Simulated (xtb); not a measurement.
HNa, singlet, geometry from GFN2-xTB (such geometries of metal compounds can be far from the true shape); GFN-FF (xtb 6.7.1).

xtb was given this input:
```
$ xtb mol.xyz --gfnff --json

# file mol.xyz
2

Na    -0.00000000    -0.00000000    -0.13034799
H      0.00000000     0.00000000     1.43382793
```

The log (banner, timings and long lists left out):

```
   ID    Z sym.   atoms
    1   11 Na     1
    2    1 H      2

           -------------------------------------------------
          |                Calculation Setup                |
           -------------------------------------------------

          ==================== Thresholds ====================
          CN  :   150.00000
          rep :   500.00000
          disp:  2500.00000
          HB1 :   250.00000
          HB2 :   450.00000

          Pauling EN used:
          Z : 1  EN :  2.20
          Z :11  EN :  0.93
          electric field strengths (au): 0.000

           -------------------------------------------------
          |           Force Field Initialization            |
           -------------------------------------------------

          distances ...
          ----------------------------------------
          generating topology and atomic info file ...
          pair mat ...
          computing topology distances matrix with Floyd-Warshall algo ...
          making topology EEQ charges ...
          #fragments for EEQ constrain: 1
          ----------------------------------------
          generating topology and atomic info file ...
          pair mat ...
          computing topology distances matrix with Floyd-Warshall algo ...
          making topology EEQ charges ...
          #fragments for EEQ constrain: 1
          rings ...
          # BATM   0
          # H in HB   0

  atom   neighbors  erfCN metchar sp-hybrid imet pi  qest     coordinates
    1  Na      1    0.98   0.00         0    1    0   0.231   -0.000000   -0.000000   -0.246322
    2  H       1    0.98   0.00         0    0    0  -0.231    0.000000    0.000000    2.709542

          #atoms :   2
          #bonds :   1
          #angl  :   0
          #tors  :   0
          #nmol  :   1
          #optfrag :   1
           -------------------------------------------------
          |                   G F N - F F                   |
          |          A general generic force-field          |
          |                  Version 1.0.3                  |
           -------------------------------------------------
          Number of HB bonds (bound hydrogen)     0
          Number of HB bonds (unbound hydrogen)   0
          Number of XB bonds                      0

         :::::::::::::::::::::::::::::::::::::::::::::::::::::
         ::                     SUMMARY                     ::
         :::::::::::::::::::::::::::::::::::::::::::::::::::::
         :: total energy              -0.095442546929 Eh    ::
         :: gradient norm              0.030022535234 Eh/a0 ::
         ::.................................................::
         :: bond energy               -0.038704523112 Eh    ::
         :: angle energy               0.000000000000 Eh    ::
         :: torsion energy             0.000000000000 Eh    ::
         :: repulsion energy           0.004864697920 Eh    ::
         :: electrostat energy        -0.061416047447 Eh    ::
         :: dispersion energy         -0.000186674290 Eh    ::
         :: HB energy                  0.000000000000 Eh    ::
         :: XB energy                  0.000000000000 Eh    ::
         :: bonded atm energy          0.000000000000 Eh    ::
         :: external energy            0.000000000000 Eh    ::
         :: add. restraining           0.000000000000 Eh    ::
         :: total charge               0.000000000000 e     ::
         :::::::::::::::::::::::::::::::::::::::::::::::::::::

           -------------------------------------------------
          |                Property Printout                |
           -------------------------------------------------

molecular dipole:
                 x           y           z       tot (Debye)
 q only:        0.000       0.000      -0.817       2.076

           -------------------------------------------------
          | TOTAL ENERGY               -0.095442546929 Eh   |
          | GRADIENT NORM               0.030022535234 Eh/α |
           -------------------------------------------------
########################################################################
[WARNING] Runtime exception occurred
-1- gfnff_setup: Could not read topology file.
########################################################################

normal termination of xtb
```
